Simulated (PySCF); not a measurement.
CH₂ClFOSi, SMILES O=C[Si@H](F)Cl. Geometry optimised at B3LYP-D3(BJ)/def2-SVP. The structure was generated by enumeration; whether it is a known compound was not checked. The values are those of a single conformer.

Computed equilibrium geometry at B3LYP-D3(BJ)/def2-SVP (PySCF confirms it by a frequency run) as a Z-matrix (one conformer of several):
```
Si
F 1 1.6220
H 1 1.4763 2 109.56
C 1 1.9202 3 112.06 2 -120.90
O 4 1.2089 1 120.18 3 -12.44
H 4 1.1263 5 120.88 1 178.07
Cl 1 2.0613 3 111.00 2 119.52
```
Charge 0, spin multiplicity 1.
